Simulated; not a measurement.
Some atoms of an NVE trajectory of composition Al13Cu3, cell Al52Cu12, held well above this temperature first, held near 10 GPa [in the run: it was liquid; mean temperature 1068 K (target 1020 K); density 3.68 g/cm³, volume -10 % from the start cell's; mean pressure 10.8 GPa against a target of 10]; time step 2.0 fs, velocity Verlet. Calculation: PBE (plane waves, PAW). On the run's last frame a denser k-mesh moved the forces by 0.081 eV/Å rms, the static pressure by 0.05 GPa and the free energy by 16 meV/atom, which is about how far such values are converged.

| atom | mass (u) | x y z (Å) | v (Å/fs) | F (eV/Å) |
|---|---|---|---|---|
| Al1 | 26.982 | 2.51704 2.25099 0.77198 | -0.007399 0.002560 0.009707 | -0.3848 0.0314 -0.5115 |
| Al2 | 26.982 | 0.47313 5.90162 1.22486 | -0.006595 -0.000831 -0.004672 | -0.4463 1.3797 0.4679 |
| Al24 | 26.982 | 2.97186 4.94463 1.86378 | 0.006938 -0.002504 -0.009413 | 0.3483 0.2835 0.4615 |
| Al45 | 26.982 | 8.02305 4.27485 7.54162 | 0.009386 0.004959 0.002745 | -0.6934 0.1325 -0.1849 |
| Al50 | 26.982 | 5.68243 5.25305 1.80005 | 0.003068 -0.000640 -0.006589 | 1.0884 0.7171 -0.3439 |
| Al51 | 26.982 | 2.21373 9.97736 2.66405 | 0.003108 0.006282 -0.007053 | 0.1452 1.0453 -0.2178 |
| Cu53 | 63.546 | 0.97741 3.71246 2.04990 | -0.002240 -0.006793 -0.003531 | -0.3246 -0.4397 0.3289 |
| Cu63 | 63.546 | 8.55308 1.65910 4.67634 | 0.001170 0.005325 0.004097 | -0.1573 -0.1252 0.3511 |

### Question
Give their positions one step later.

### Answer
x' = x + vΔt + FΔt²/(2m), with 1 eV/(Å·u) = 0.0096485 Å/fs².
```
atom             x' y' z' (Å)
----  -----------------------
Al1   2.50197 2.25613 0.79103
Al2   0.45962 5.90095 1.21585
Al24  2.98599 4.93982 1.84529
Al45  8.04132 4.28486 7.54698
Al50  5.68935 5.25229 1.78662
Al51  2.22005 9.99068 2.64979
Cu53  0.97283 3.69874 2.04294
Cu63  8.55537 1.66971 4.68464
```
